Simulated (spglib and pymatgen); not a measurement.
Space group P6₃/mmc (No. 194); a = b = 4.420 Å, c = 7.063 Å, α = β = 90.00°, γ = 120.00°

| atom | site | symmetry | x | y | z |
|---|---|---|---|---|---|
| Er | 2a | -3m. | 0.0000 | 0.0000 | 0.0000 |
| Al | 2c | -6m2 | 0.3333 | 0.6667 | 0.2500 |
| Zn | 2d | -6m2 | 0.6667 | 0.3333 | 0.2500 |

**Question.** List all atoms of the conventional cell.

**Answer.** 6 atoms, in fractional coordinates:

| atom | x | y | z |
|---|---|---|---|
| Er | 0.0000 | 0.0000 | 0.0000 |
| Er | 0.0000 | 0.0000 | 0.5000 |
| Al | 0.3333 | 0.6667 | 0.2500 |
| Al | 0.6667 | 0.3333 | 0.7500 |
| Zn | 0.3333 | 0.6667 | 0.7500 |
| Zn | 0.6667 | 0.3333 | 0.2500 |

Coordinates from mp-1072798 of the Materials Project (computed, not measured). (spglib and pymatgen; tolerance 0.01 Å.)
